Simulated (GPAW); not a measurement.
Input and output of a self-consistent single point for HfB2 (P1, 3 atoms in the cell) (GPAW).

Method: PBE, GPAW PAW datasets PBE (gpaw-data 1.0.1) (plane waves; GPAW).

The change in words: atoms moved at random. Reference geometry:
```yaml
crystal:
  lattice:
    - [1.59528, -2.76310, 0.00000]
    - [1.59528, 2.76310, 0.00000]
    - [0.00000, 0.00000, 3.53603]
  atoms:
    - { symbol: Hf, position: [0.00000, 0.00000, 0.00000] }
    - { symbol: B, position: [0.33333, 0.66667, 0.50000] }
    - { symbol: B, position: [0.66667, 0.33333, 0.50000] }
```

Reference input (self-consistent single point, DFT PBE, plane waves, GPAW PAW datasets PBE (gpaw-data 1.0.1)): mode = pw; ecut = 950 eV; xc = PBE; kpts = 10 10 8; mesh shift (steps) = 0 0 0; occupations.name = methfessel-paxton; occupations.width = 0.1 eV; occupations.order = 0; nbands = -7; symmetry.symmorphic = false; symmetry.tolerance = 0.0005; maxiter = 100. This run's input differs from it in these lines:

```diff
@@ -8,5 +8,5 @@
                     [0.000000, 0.000000, 3.536028]],
-              scaled_positions=[[0.000000, 0.000000, 0.000000],
-                                [0.333333, 0.666667, 0.500000],
-                                [0.666667, 0.333333, 0.500000]],
+              scaled_positions=[[0.007318, 0.017869, 0.003690],
+                                [0.317506, 0.648924, 0.501489],
+                                [0.675176, 0.333206, 0.494821]],
               pbc=True)
```

The program printed (abridged):

```
     iter     time        total  log10-change:
                         energy   eigst   dens
iter:   1 --:--:--   -24.999949
iter:   2 --:--:--   -24.731964   -1.38  -1.03
iter:   3 --:--:--   -23.836705   -0.77  -1.08
iter:   4 --:--:--   -23.832878   -2.07  -1.59
iter:   5 --:--:--   -23.867638   -2.31  -1.61
iter:   6 --:--:--   -23.864185   -2.35  -2.00
iter:   7 --:--:--   -23.858270   -3.76  -2.27
iter:   8 --:--:--   -23.858405c  -3.90  -2.57
iter:   9 --:--:--   -23.858399c  -5.28  -3.31
iter:  10 --:--:--   -23.858391c  -5.29  -3.36
iter:  11 --:--:--   -23.858389c  -6.29  -3.87
iter:  12 --:--:--   -23.858389c  -7.54c -4.02c
Converged after 12 iterations.

Dipole moment: (-0.734795, -0.521649, -0.276503) |e|*Ang

Energy contributions relative to reference atoms: (reference = -411225.094410)

Kinetic:        +17.643398
Potential:      -16.594729
External:        +0.000000
XC:             -24.482245
Entropy (-ST):   -0.001469
Local:           -0.424078
SIC:             +0.000000
--------------------------
Free energy:    -23.859123
Extrapolated:   -23.858389

Showing only first 2 kpts
 Kpt  Band  Eigenvalues  Occupancy
  0     7      9.33161    2.00000
  0     8      9.54908    2.00000
  0     9     15.74939    0.00000
  0    10     15.86579    0.00000

  1     7      9.69600    2.00000
  1     8     10.71909    2.00000
  1     9     14.31405    0.00000
  1    10     14.76944    0.00000

Fermi level: 11.99149

No gap
No difference between direct/indirect transitions
Energy (eV): -23.858389

Forces in eV/Ang:
  0 Hf   -0.74775   -0.56946   -0.24979
  1 B     1.18251    0.02187   -0.00314
  2 B    -0.43291    0.54917    0.24190

Stress tensor:
     0.056824    -0.003817    -0.001210
    -0.003817     0.057609    -0.001318
    -0.001210    -0.001318     0.043756
Stress (GPa, Voigt): [ 9.1042  9.23    7.0104 -0.2111 -0.1938 -0.6115]
```

The run converged in 12 iterations. GPAW prints stress with tension positive. Against the reference run the free energy goes up by 22.4 meV/atom and the largest force goes from 0.000 to 1.183 eV/Å.

At such cutoffs GPAW's stress carries a finite-basis (Pulay) error, which enters relaxed cells too; its log prints stress with tension positive.

The starting cell has typed, rounded lattice constants, without a prior relaxation at this level. Its lattice was rescaled by a random factor within 2.5 % of one. For this run, on top of that: atoms moved at random. Forces in this geometry exceed 1 eV/Å.

Cost on one core of a shared machine: roughly 3 min.
